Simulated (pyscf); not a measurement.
Four-centre exchange: `[NH2][Ga]([NH2])[NH2]` + `[GeH4]` → `[NH2][GaH][NH2]` + `[NH2][GeH3]`

Gas phase, singlet surface, charge 0. Bonds broken: Ga1–N2, Ge11–H12. Bonds formed: Ga1–H12, N2–Ge11. Single points on ωB97X-D3(BJ)/def2-SVP structures (PySCF, gas phase).

Transition state (Å):

```xyz
15

Ga    -1.3864    -0.0941    -0.2850
N     -0.5060     0.7190     1.2733
N     -0.6891    -1.7606    -0.6785
N     -3.1854     0.2880    -0.3061
H      0.0697     0.0666     1.8084
H     -1.0741     1.2419     1.9413
H     -0.1059    -1.8385    -1.5071
H     -1.3296    -2.5498    -0.6609
H     -3.5146     1.1838     0.0410
H     -3.7280     0.0315    -1.1254
Ge     0.6264     1.9825     0.0002
H     -0.3296     1.0034    -1.1430
H      1.8075     1.8308     1.0020
H     -0.2619     3.2086     0.2619
H      1.4273     2.2895    -1.3122
```

One imaginary mode, 325i cm⁻¹; descent along it reached the two sides named, in the forms told below.

```csv
bond,change,reactant side (Å),saddle,product side
Ga1–N2,breaks,1.833,1.966,2.129
Ge11–H12,breaks,1.537,1.783,3.2
Ga1–H12,forms,2.7,1.749,1.581
N2–Ge11,forms,3.2,2.121,1.876
```

Electronic energies relative to the separated reactants (kcal/mol):

```tsv
level	barrier	reaction energy	reverse barrier
ωB97X-D3(BJ)/def2-TZVP	13.2	+6.6	6.6
PBE/def2-TZVP	14.8	+5.8	9.0
r²SCAN/def2-TZVP	14.2	+6.5	7.7
B3LYP-D3(BJ)/def2-TZVP	16.4	+6.3	10.1
PBE0-D3(BJ)/def2-TZVP	13.6	+6.4	7.2
M06-2X/def2-TZVP	13.3	+6.4	6.9
ωB97M-D3(BJ)/def2-TZVP	17.5	+6.4	11.2
HF/def2-TZVP	28.9	+6.6	22.3
```

With ωB97M-D3(BJ)/def2-TZVP energies and thermal terms (ideal gas, 1 atm, RRHO with modes under 100 cm⁻¹ raised to 100, one conformer, R ln 2 for chiral ones without a mode under 150 cm⁻¹), in kcal/mol:

| T (K) | ΔH‡ | ΔG‡ | ΔH | ΔG |
|---|---|---|---|---|
| 298 | 18.6 | 31.2 | +6.5 | +6.3 |
| 600 | 18.4 | 44.2 | +6.2 | +6.3 |
| 900 | 18.8 | 57.0 | +6.1 | +6.4 |
| 1200 | 19.3 | 69.6 | +6.1 | +6.5 |

On the product side the descent ends in an adduct with a Ga–N contact, 19.3 kcal/mol under the separated species and 25.9 kcal/mol under the saddle at ωB97X-D3(BJ)/def2-TZVP. What is counted as broken (Ga–N) persists as a longer contact in the product adduct; parting that adduct is a step of its own. One saddle was located; it need not be the lowest between these sides. Elements up to Kr have no core potential and no relativistic terms here.
